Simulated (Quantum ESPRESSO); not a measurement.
A zone-centre phonon calculation of ScAl3 (Pm-3m, 4 atoms in the cell) with Quantum ESPRESSO.

Method: PBE, GBRV 1.5 ultrasoft (PBE) pseudopotentials (plane waves; Quantum ESPRESSO).

```xyz
4
Lattice="4.0878 0.0000 0.0000 0.0000 4.0878 0.0000 0.0000 0.0000 4.0878" Properties=species:S:1:pos:R:3 pbc="T T T"
Sc     0.0000     0.0000     0.0000
Al     2.0439     0.0000     2.0439
Al     0.0000     2.0439     2.0439
Al     2.0439     2.0439     0.0000
```

Reference input (self-consistent single point, DFT, PBE, plane waves, GBRV 1.5 ultrasoft (PBE) pseudopotentials): ecutwfc = 50 Ry; ecutrho = 400 Ry; occupations = smearing; smearing = methfessel-paxton; degauss = 0.0036749 Ry; potentials = {Sc: sc_pbe_v1.uspp.F.UPF, Al: al_pbe_v1.uspp.F.UPF}; K_POINTS = automatic 7 7 7 0 0 0; conv_thr = 1e-10 Ry. This run's input differs from it in these lines:

```diff
@@ -11,4 +11,4 @@
   ntyp = 2
-  ecutwfc = 50
-  ecutrho = 400
+  ecutwfc = 35
+  ecutrho = 280
   occupations = 'smearing'
```

Step 2 (ph.x):

```fortran
phonons at the zone centre
&inputph
  outdir = './tmp/'
  tr2_ph = 1.0d-14
  fildyn = 'dyn.G'
/
0.0 0.0 0.0
```

Step 3 (dynmat.x):

```fortran
&input
  fildyn = 'dyn.G'
  asr = 'crystal'
/
```

Log, with long lists cut:

Output of step 1:

```
     Self-consistent Calculation

     iteration #  1     ecut=    35.00 Ry     beta= 0.70

     Threshold (ethr) on eigenvalues was too large:
     Diagonalizing with lowered threshold

     total energy              =    -114.57016618 Ry
     estimated scf accuracy    <       0.04335280 Ry

     iteration #  2     ecut=    35.00 Ry     beta= 0.70

     total energy              =    -114.57095223 Ry
     estimated scf accuracy    <       0.03909099 Ry

     iteration #  3     ecut=    35.00 Ry     beta= 0.70

     total energy              =    -114.58010943 Ry
     estimated scf accuracy    <       0.00436252 Ry

   [... 7 blocks of this kind left out ...]

     iteration # 11     ecut=    35.00 Ry     beta= 0.70

     total energy              =    -114.58103937 Ry
     estimated scf accuracy    <          1.4E-10 Ry

     iteration # 12     ecut=    35.00 Ry     beta= 0.70
     End of self-consistent calculation

     the Fermi energy is     9.0596 ev

!    total energy              =    -114.58103937 Ry
     estimated scf accuracy    <          3.7E-11 Ry
     smearing contrib. (-TS)   =      -0.00003609 Ry
     internal energy E=F+TS    =    -114.58100328 Ry

     convergence has been achieved in  12 iterations

     Forces acting on atoms (cartesian axes, Ry/au):

     atom    1 type  1   force =     0.00000000    0.00000000    0.00000000
   [... zero for the other atoms too ...]

     Total force =     0.000000     Total SCF correction =     0.000000

          total   stress  (Ry/bohr**3)                   (kbar)     P=        9.12
   0.00006198   0.00000000   0.00000000            9.12        0.00        0.00
   0.00000000   0.00006198   0.00000000            0.00        9.12        0.00
   0.00000000   0.00000000   0.00006198            0.00        0.00        9.12

   JOB DONE.
```

Output of step 2:

```
     Reading xml data from directory:

     ./tmp/pwscf.save/

     G-vector sticks info
     --------------------
     sticks:   dense  smooth     PW     G-vecs:    dense   smooth      PW
     Sum        1321     665    197                36377    12965    2109

     Reading collected, re-writing distributed wavefunctions in ./tmp/

     Number and degeneracy of irreps per q-point
       N         xq(1)         xq(2)         xq(3)   N irreps
       1   0.000000000   0.000000000   0.000000000       4
        3   3   3   3

     Calculation of q =    0.0000000   0.0000000   0.0000000

     phonons at the zone centre

     bravais-lattice index     =            0
     lattice parameter (alat)  =       7.7248  a.u.
     unit-cell volume          =     460.9658 (a.u.)^3
   [... lines left out ...]
     Q(r) pseudized with  8 coefficients,  rinner =    0.900   0.900   0.900
                                                       0.900   0.900

     Mode symmetry, O_h (m-3m)  point group:

     Atomic displacements:
     There are    4 irreducible representations

     Representation     1      3 modes -  To be done

     Representation     2      3 modes -  To be done

     Representation     3      3 modes -  To be done

     Representation     4      3 modes -  To be done

     Alpha used in Ewald sum =   2.7000
     Representation #   1 modes #   1   2   3

     Self-consistent Calculation

      iter #   1   av.it.:   5.4
      thresh= 1.000E-02 alpha_mix =  0.700 |ddv_scf|^2 =  4.448E-08

      iter #   2   av.it.:  13.6
      thresh= 2.109E-05 alpha_mix =  0.700 |ddv_scf|^2 =  1.975E-08

   [... 3 blocks of this kind left out ...]

      iter #   6   av.it.:  12.8
      thresh= 1.654E-08 alpha_mix =  0.700 |ddv_scf|^2 =  1.892E-16
     End of self-consistent calculation

     Convergence has been achieved

     Representation #   2 modes #   4   5   6

   [... 2 blocks of this kind left out ...]

     Self-consistent Calculation

      iter #   1   av.it.:   3.9
      thresh= 1.000E-02 alpha_mix =  0.700 |ddv_scf|^2 =  5.039E-09

      iter #   2   av.it.:  12.6
      thresh= 7.098E-06 alpha_mix =  0.700 |ddv_scf|^2 =  4.533E-10

   [... 2 blocks of this kind left out ...]

      iter #   5   av.it.:  12.2
      thresh= 1.498E-08 alpha_mix =  0.700 |ddv_scf|^2 =  1.398E-17

     End of self-consistent calculation

     Convergence has been achieved

     Number of q in the star =    1
     List of q in the star:
          1   0.000000000   0.000000000   0.000000000

     Diagonalizing the dynamical matrix

     q = (    0.000000000   0.000000000   0.000000000 )

   [... lines left out ...]
     freq (   11) =      10.113770 [THz] =     337.359067 [cm-1]
     freq (   12) =      10.113770 [THz] =     337.359067 [cm-1]
 **************************************************************************

     Mode symmetry, O_h (m-3m)  point group:

     freq (   1-   3) =        -21.9  [cm-1]   --> T_1u G_15  G_4- I
     freq (   4-   6) =        237.0  [cm-1]   --> T_1u G_15  G_4- I
     freq (   7-   9) =        257.7  [cm-1]   --> T_2u G_25  G_5-
     freq (  10-  12) =        337.4  [cm-1]   --> T_1u G_15  G_4- I
   JOB DONE.
```

Output of step 3:

```
     diagonalizing the dynamical matrix ...

 q =      0.00000000     0.00000000     0.00000000
 **************************************************************************
     freq (    1) =      -0.000000 [THz] =      -0.000005 [cm-1]
 ( -0.020821   0.000000    -0.497730   0.000000    -0.042788   0.000000   )
 ( -0.020821   0.000000    -0.497730   0.000000    -0.042788   0.000000   )
 ( -0.020821   0.000000    -0.497730   0.000000    -0.042788   0.000000   )
 ( -0.020821   0.000000    -0.497730   0.000000    -0.042788   0.000000   )
     freq (    2) =       0.000000 [THz] =       0.000003 [cm-1]
 ( -0.025275   0.000000     0.043820   0.000000    -0.497434   0.000000   )
 ( -0.025275   0.000000     0.043820   0.000000    -0.497434   0.000000   )
   [... lines left out ...]
 (  0.024405   0.000000     0.057466   0.000000     0.249658   0.000000   )
     freq (   12) =      10.109761 [THz] =     337.225315 [cm-1]
 ( -0.237744   0.000000    -0.474937   0.000000    -0.058338   0.000000   )
 (  0.253940   0.000000    -0.223254   0.000000     0.062313   0.000000   )
 ( -0.111757   0.000000     0.507291   0.000000     0.062313   0.000000   )
 (  0.253940   0.000000     0.507291   0.000000    -0.027423   0.000000   )
 **************************************************************************
```

The run converged in 12 iterations. 

Summary of the result:
* **Free energy E − TS**: -1558.9545 eV
* **Fermi level (on the code's own zero)**: 9.06 eV
* **Pressure**: 0.91 GPa
* **Zone-centre frequencies (cm⁻¹; negative means imaginary)**: 0, 0, 0, 237, 237, 237, 258, 258, 258, 337, 337, 337

The starting cell comes from a database of computed structures (which also holds hypothetical and non-ambient phases and stackings), without a prior relaxation at this level.
